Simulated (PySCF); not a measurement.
Gas-phase reaction: Si3O3 + 3 SiF2 → 3 SiOF2 + 3 Si

Computed with PySCF (xtb for GFN2) and rigid-rotor harmonic-oscillator thermochemistry at 1 bar. † marks an energy on the PBE0/def2-TZVP geometry and frequencies; other levels use their own. MP2 freezes the core. 6-31G* has spherical d functions here. Open shells (unrestricted): Si (multiplicity 3, electronic degeneracy 9); the rest are closed-shell singlets. GFN2 has no spin-polarisation term. Spin-orbit splitting is ignored; it lowers the true energy and changes the entropy of Si. B3LYP is the form with VWN-RPA correlation. Si3O3, SiOF2: computed as isolated molecules; such fragments, hydroxides, amides, oligomers or adducts are transient or little studied in the gas. MP2 isn't extrapolated to the basis-set limit; its ΔH°(298 K) is 1185.3 kJ in def2-SVP and 1226.5 kJ in def2-TZVPP. The harmonic model lacks anharmonicity and excited electronic states, which grow with temperature; levels with a mode under 35 cm⁻¹ are left out. Soft modes under 120 cm⁻¹ make the harmonic entropy rough for Si3O3.

```json
[
 {"level": "B3LYP/6-31G*", "ΔE electronic, kJ": "1272", "ΔH°(298 K), kJ": "1279", "ΔS°(298 K), J/K": "238", "ΔG°(1200 K), kJ": "992"},
 {"level": "B3LYP/def2-TZVP†", "ΔE electronic, kJ": "1291", "ΔH°(298 K), kJ": "1298", "ΔS°(298 K), J/K": "236", "ΔG°(1200 K), kJ": "1013"},
 {"level": "BLYP/def2-TZVP†", "ΔE electronic, kJ": "1277", "ΔH°(298 K), kJ": "1284", "ΔS°(298 K), J/K": "236", "ΔG°(1200 K), kJ": "999"},
 {"level": "GFN2-xTB", "ΔE electronic, kJ": "1082", "ΔH°(298 K), kJ": "1093", "ΔS°(298 K), J/K": "245", "ΔG°(1200 K), kJ": "799"},
 {"level": "HF/6-31G*", "ΔE electronic, kJ": "1024", "ΔH°(298 K), kJ": "1032", "ΔS°(298 K), J/K": "241", "ΔG°(1200 K), kJ": "741"},
 {"level": "MP2/def2-TZVPP†", "ΔE electronic, kJ": "1220", "ΔH°(298 K), kJ": "1226", "ΔS°(298 K), J/K": "236", "ΔG°(1200 K), kJ": "941"},
 {"level": "PBE/def2-TZVP†", "ΔE electronic, kJ": "1272", "ΔH°(298 K), kJ": "1279", "ΔS°(298 K), J/K": "236", "ΔG°(1200 K), kJ": "994"},
 {"level": "ωB97M-V/def2-TZVP†", "ΔE electronic, kJ": "1389", "ΔH°(298 K), kJ": "1396", "ΔS°(298 K), J/K": "236", "ΔG°(1200 K), kJ": "1111"},
 {"level": "ωB97X-V/def2-TZVP†", "ΔE electronic, kJ": "1335", "ΔH°(298 K), kJ": "1342", "ΔS°(298 K), J/K": "236", "ΔG°(1200 K), kJ": "1057"}
]
```
ΔH° is lowest at HF/6-31G* and highest at ωB97M-V/def2-TZVP†. No reference value is set beside these.
